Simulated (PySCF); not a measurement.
Gas-phase reaction: 3 SnH₂Cl₂ = 2 SnH₃Cl + SnCl₄

Method: PySCF energies plus ideal-gas RRHO corrections (1 bar). † marks an energy on the PBE0/def2-TZVP geometry and frequencies. CCSD(T) freezes the core. All species are closed-shell singlets. B3LYP is the form with VWN-RPA correlation. Sn: scalar-relativistic def2 core potential, no spin-orbit coupling. SnH₂Cl₂, SnH₃Cl: computed as isolated molecules; such fragments, hydroxides, amides, oligomers or adducts are transient or little studied in the gas. CCSD(T) isn't extrapolated to the basis-set limit; its ΔH°(298 K) is 12.9 kJ in def2-SVP and 16.4 kJ in def2-TZVPP. The harmonic model lacks anharmonicity and excited electronic states, which grow with temperature; levels with a mode under 35 cm⁻¹ are left out. Soft modes under 120 cm⁻¹ make the harmonic entropy rough for SnH₂Cl₂, SnCl₄.

ΔH° and ΔS° at 298 K: B3LYP/def2-TZVP† 23 kJ, -24 J/K; CCSD(T)/def2-SVP† 13 kJ, -24 J/K; CCSD(T)/def2-TZVPP† 16 kJ, -24 J/K.

### Question
With the heat capacities included, give log10 K (1 bar) at 500, 600, 1000, 1400, 1800 K from B3LYP/def2-TZVP†, CCSD(T)/def2-SVP†, CCSD(T)/def2-TZVPP†.

### Answer
```json
[
 {"T (K)": "500", "B3LYP/def2-TZVP†": "-3.7", "CCSD(T)/def2-SVP†": "-2.6", "CCSD(T)/def2-TZVPP†": "-3.0"},
 {"T (K)": "600", "B3LYP/def2-TZVP†": "-3.3", "CCSD(T)/def2-SVP†": "-2.4", "CCSD(T)/def2-TZVPP†": "-2.7"},
 {"T (K)": "1000", "B3LYP/def2-TZVP†": "-2.5", "CCSD(T)/def2-SVP†": "-1.9", "CCSD(T)/def2-TZVPP†": "-2.1"},
 {"T (K)": "1400", "B3LYP/def2-TZVP†": "-2.1", "CCSD(T)/def2-SVP†": "-1.7", "CCSD(T)/def2-TZVPP†": "-1.8"},
 {"T (K)": "1800", "B3LYP/def2-TZVP†": "-1.9", "CCSD(T)/def2-SVP†": "-1.6", "CCSD(T)/def2-TZVPP†": "-1.7"}
]
```
